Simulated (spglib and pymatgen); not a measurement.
**Sr₂H₅Rh in I4mm**

Space group I4mm (No. 107); a = b = 5.3367 Å, c = 7.7566 Å, α = β = γ = 90.00°

```tsv
atom	site	symmetry	x	y	z
Sr	4b	2mm.	0.0000	0.5000	0.2494
H	8c	..m	0.2785	0.2785	0.4943
H	2a	4mm	0.0000	0.0000	0.2395
Rh	2a	4mm	0.0000	0.0000	0.0077
```

Q: Do the factor-group analysis of the Γ-point phonons.

A: Point group 4mm, 8 atoms in the primitive cell, 24 modes. Γ = 5A1 + A2 + 2B1 + 2B2 + 7E. Acoustic: A1 + E. IR active: 4A1 + 6E. Raman active: 4A1 + 2B1 + 2B2 + 6E. Silent: A2. (Labels as in phonopy's character tables, standard setting.)

The structure is the DFT-relaxed one (GGA, GGA+U or r2SCAN) of Materials Project entry mp-35152. By spglib and pymatgen, symprec 0.01 Å.
